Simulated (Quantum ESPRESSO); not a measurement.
Cs2KAsI6, space group Fm-3m (No. 225):

```yaml
crystal:
  lattice:
    - [0.00000, 6.28337, 6.28337]
    - [6.28337, 0.00000, 6.28337]
    - [6.28337, 6.28337, 0.00000]
  atoms:
    - { symbol: K, position: [0.50000, 0.50000, 0.50000] }
    - { symbol: Cs, position: [0.75000, 0.75000, 0.75000] }
    - { symbol: Cs, position: [0.25000, 0.25000, 0.25000] }
    - { symbol: As, position: [0.00000, 0.00000, 0.00000] }
    - { symbol: I, position: [0.77069, 0.22931, 0.22931] }
    - { symbol: I, position: [0.22931, 0.77069, 0.77069] }
    - { symbol: I, position: [0.22931, 0.77069, 0.22931] }
    - { symbol: I, position: [0.77069, 0.22931, 0.77069] }
    - { symbol: I, position: [0.22931, 0.22931, 0.77069] }
    - { symbol: I, position: [0.77069, 0.77069, 0.22931] }
```
The geometry is a computed Materials Project entry, not a measured one. It is Cs2KAsI6 in Fm-3m; whether this form has been observed was not checked. Stability against distortions was not tested.

| site | Wyckoff letter | site symmetry |
|---|---|---|
| K | b | m-3m |
| Cs | c | -43m |
| As | a | m-3m |
| I | e | 4mm |

Cores are frozen. I had no test against all-electron runs. Spin–orbit coupling is left out, a limit on I.

**Question.** Where does symmetry force the field gradient to vanish or to be axial, and what does the PAW reconstruction of the field gradient on a scalar-relativistic PBE ground state (a modified build of Quantum ESPRESSO, JTH datasets) give?

**Answer.** 
```json
[
 {"site": "K", "by symmetry": "vanishes (cubic site)", "Vzz (a.u.)": "0", "η_Q": "–"},
 {"site": "Cs", "by symmetry": "vanishes (cubic site)", "Vzz (a.u.)": "0", "η_Q": "–"},
 {"site": "As", "by symmetry": "vanishes (cubic site)", "Vzz (a.u.)": "0", "η_Q": "–"},
 {"site": "I", "by symmetry": "axial, η = 0 (an axis of order 3 or more)", "Vzz (a.u.)": "4.896", "η_Q": "0.00"}
]
```
